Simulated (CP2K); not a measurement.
Band structure of Ta3N (P1, 4 atoms in the cell).

```
CELL_PARAMETERS angstrom
      3.03222     0.00000     0.00000
     -1.51611     2.62598     0.00000
      0.00000     0.00000     7.52414
ATOMIC_POSITIONS crystal
  Ta 0.02740 0.99407 0.49389
  Ta 0.33016 0.67042 0.16700
  Ta 0.65330 0.31095 0.83413
  N  0.98914 0.02456 0.00498
```

Method: PBEsol, GPW, DZVP-MOLOPT-SR-GTH basis, GTH-PBE potentials (GTH_POTENTIALS) (CP2K).

Settings: CUTOFF = 500 Ry; REL_CUTOFF = 50 Ry; SMEAR/METHOD = FERMI_DIRAC; ELECTRONIC_TEMPERATURE = 1160.45 K; KPOINTS/SCHEME = MACDONALD 8 8 3 0.0625 0.0625 0; XC_FUNCTIONAL = PBE:PBESOL; Ta/BASIS_SET = DZVP-MOLOPT-SR-GTH; Ta/POTENTIAL = GTH-PBE-q13; N/BASIS_SET = DZVP-MOLOPT-SR-GTH; N/POTENTIAL = GTH-PBE-q5; METHOD = GPW; EPS_DEFAULT = 1e-11; EXTRAPOLATION = USE_GUESS; NGRIDS = 5.

The starting cell comes from a database of computed structures (which also holds hypothetical and non-ambient phases and stackings), without a prior relaxation at this level. Its atoms were displaced at random from the sites of space group no. 164. Spin-orbit coupling is off. Spin polarisation is off. Values carry the incompleteness of an atom-centred basis. The potentials were made for another functional than the one used.

Levels in eV from the Fermi level, bands 19 to 24:
| point | 19 | 20 | 21 | 22 | 23 | 24 |
|---|---|---|---|---|---|---|
| Γ | -1.62 | -0.58 | -0.56 | -0.46 | 0.29 | 0.40 |
| M | -3.03 | -1.16 | -0.64 | 0.25 | 0.83 | 1.09 |
| K | -2.26 | -1.39 | -1.27 | -0.44 | 0.31 | 0.44 |
| A | -1.41 | -1.23 | -0.39 | -0.35 | 0.65 | 0.70 |
| L | -2.83 | -1.34 | -1.10 | 0.11 | 0.91 | 1.39 |
| H | -2.25 | -1.59 | -1.34 | -1.26 | 0.23 | 0.39 |

Bands cross the Fermi level along this path, so the cell is metallic at this level.

Higher empty bands are left out: an atom-centred basis made for the valence describes them poorly.
